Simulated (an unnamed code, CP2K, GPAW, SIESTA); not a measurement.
## Code comparison for K2SnHgSe4 (I-42m, 8 atoms in the cell)

Band-structure calculation.

```
CELL_PARAMETERS angstrom
     -4.05418     4.05418     3.51322
      4.05418    -4.05418     3.51322
      4.05418     4.05418    -3.51322
ATOMIC_POSITIONS crystal
  K  0.50000 0.00000 0.50000
  K  0.00000 0.50000 0.50000
  Sn 0.50000 0.50000 0.00000
  Hg 0.00000 0.00000 0.00000
  Se 0.90182 0.55938 0.00000
  Se 0.44062 0.44062 0.34244
  Se 0.55938 0.90182 0.00000
  Se 0.09818 0.09818 0.65756
```

Shared settings, as the unnamed code writes them: kpoints.mp_grid.grid = 3 3 3; scf.occupations.method = fermi_dirac; scf.occupations.width = 0.0015 Ry. Potentials and cutoffs stand in the table.

| code | model | gap along the path (eV) | smallest direct gap (eV) | cutoff |
|---|---|---|---|---|
| GPAW | PBEsol, GPAW PAW datasets PBEsol (made by gpaw-setup) | 1.51 | 1.53 | 550 eV |
| SIESTA | GGA PBEsol, numerical atomic orbitals TZP, PseudoDojo PBEsol standard norm-conserving potentials (rewritten from UPF to PSML) | 1.46 | 1.50 | grid 400 Ry |
| unnamed code | PBEsol, PAW files made with PBE | 1.49 | 1.52 | default |
| CP2K | PBEsol, GPW, DZVP-MOLOPT-SR-GTH basis, GTH-PBE potentials (GTH_POTENTIALS) | 1.53 | 1.56 | grid 500 Ry |

On the unnamed code's run: spin-orbit coupling is off.

The spread over the programs that give each value: gap along the path within 0.07 eV; smallest direct gap within 0.06 eV.

SIESTA and CP2K use small atom-centred bases, whose incompleteness enters pressures, forces and empty levels differently from a plane-wave cutoff.

The starting cell comes from a database of computed structures (which also holds hypothetical and non-ambient phases and stackings), without a prior relaxation at this level. Its lattice was rescaled by a random factor within 2.5 % of one.

Left out of this page: Quantum ESPRESSO (not drawn, or without a comparable value).

Keys are those of the unnamed code.
